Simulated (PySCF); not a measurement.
Gas-phase reaction: Ga(CH3)3 + 3 C3H4 (allene) = GaH + 4 C3H5 (allyl)

Computed with PySCF and rigid-rotor harmonic-oscillator thermochemistry at 1 bar. † marks an energy on the PBE0/def2-TZVP geometry and frequencies. Open shells (unrestricted): C3H5 (allyl) (multiplicity 2); the rest are closed-shell singlets. Ga: all electrons, no relativistic terms. GaH: computed as isolated molecules; such fragments, hydroxides, amides, oligomers or adducts are transient or little studied in the gas. Warning, spin contamination: C3H5 (allyl) (HF/def2-TZVP†).

```tsv
level	ΔH°(298 K), kJ
HF/def2-TZVP†	___
PBE/def2-TZVP†	___
PBE0/def2-QZVP†	295
r2SCAN/def2-TZVP†	___
LDA/def2-TZVP†	413
ωB97M-V/def2-TZVP†	341
```

**Question.** Complete the blanks.

**Answer.** 
- HF/def2-TZVP†, ΔH°(298 K), kJ: 17
- PBE/def2-TZVP†, ΔH°(298 K), kJ: 323
- r2SCAN/def2-TZVP†, ΔH°(298 K), kJ: 276
